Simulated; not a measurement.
## How far to go with the k-point mesh: CaBr2 (P2, 6 atoms in the cell)

```
CaBr2
1.0
    6.68825     0.00000     0.00000
    0.00000     6.94006     0.00000
    0.00000     0.00000     4.38760
Ca Br
2 4
Direct
  0.00000   0.00000   0.01140
  0.50000   0.50000   0.50000
  0.27545   0.32747   0.00000
  0.72455   0.67253   0.00000
  0.77545   0.17253   0.50000
  0.22455   0.82747   0.50000
```

Computed with PBEsol, default PAW files made with PBE (plane waves).

Base settings: basis.ecutwfc = 420 eV; kpoints.mp_grid.grid = 3 3 5; hamiltonian.xc = pbesol; hamiltonian.pseudopotentials = {kind: paw} (the program's default PAW files); scf.occupations.method = fixed.

The second cell is the first with its lattice scaled by 0.98.

Only quantities that move along the ladder and can be compared are tabulated.

The count of work is k-points × plane waves × bands × iterations; it is no time. Core times come from one kind of shared machine, to one figure; runs under 30 s give none.

The starting cell comes from a database of computed structures (which also holds hypothetical and non-ambient phases and stackings), without a prior relaxation at this level. Its lattice was rescaled by up to half a per cent. One atom was moved a little off its site on purpose. The program's pressure includes its estimate of the finite-basis (Pulay) stress.

| kpoints.mp_grid.grid | free energy less the last step's (meV/atom) | energy of the compressed cell less the first (meV/atom) | pressure (GPa) | largest difference of a force vector from the last step's (eV/Å) | gap on the mesh (eV) | count of work / last | core time / last (rough) |
|---|---|---|---|---|---|---|---|
| 1 1 2 | 32.05 | -3.90 | -1.13 | 0.042 | 4.411 | 0.0031 | – |
| 2 1 2 | 13.47 | -5.28 | -1.23 | 0.023 | 4.423 | 0.0062 | – |
| 2 2 2 | 17.60 | -3.94 | -1.14 | 0.017 | 4.426 | 0.012 | – |
| 2 2 3 | 1.91 | -6.08 | -1.29 | 0.002 | 4.428 | 0.012 | – |
| 3 3 4 | 0.17 | -6.37 | -1.32 | 0.000 | 4.429 | 0.023 | – |
| 3 3 5 | 0.04 | -6.40 | -1.32 | 0.000 | 4.429 | 0.023 | – |
| 4 4 5 | 0.02 | -6.40 | -1.32 | 0.000 | 4.429 | 0.055 | – |
| 4 4 6 | 0.00 | -6.41 | -1.32 | 0.000 | 4.429 | 0.073 | – |
| 5 4 7 | 0.00 | -6.41 | -1.32 | 0.000 | 4.429 | 0.080 | – |
| 5 5 7 | 0.00 | -6.41 | -1.32 | 0.000 | 4.429 | 0.081 | 0.09 |
| 5 5 8 | 0.00 | -6.41 | -1.32 | 0.000 | 4.429 | 0.10 | 0.1 |
| 6 6 9 | 0.00 | -6.41 | -1.32 | 0.000 | 4.429 | 0.18 | 0.2 |
| 7 6 10 | 0.00 | -6.41 | -1.32 | 0.000 | 4.429 | 0.24 | 0.2 |
| 7 7 11 | 0.00 | -6.41 | -1.32 | 0.000 | 4.429 | 0.27 | 0.3 |
| 8 8 12 | 0.00 | -6.41 | -1.32 | 0.000 | 4.429 | 0.43 | 0.4 |
| 9 9 13 | 0.00 | -6.41 | -1.32 | 0.000 | 4.429 | 0.52 | 0.5 |
| 10 10 15 | 0.00 | -6.41 | -1.32 | 0.000 | 4.429 | 0.76 | 0.8 |
| 11 11 16 | 0.00 | -6.41 | -1.32 | 0.000 | 4.429 | 1.0 | 1 |

Coarsest kpoints.mp_grid.grid that holds the energy of the compressed cell less the first within 1 meV/atom of the last step, with all finer ones: 2 2 3, at 0.012 of the last step's count of work; the step before is off by 2.5 meV/atom.

Coarsest kpoints.mp_grid.grid that holds the pressure within 0.1 GPa of the last step, with all finer ones: 2 2 3, at 0.012 of the last step's count of work; the step before is off by 0.18 GPa.

The energy difference between the two cells stays within 1 meV/atom of the last step's from 2 2 3 on, the total only from 3 3 4 on: much of the error is common to both cells and cancels.

Keys are those of the program.
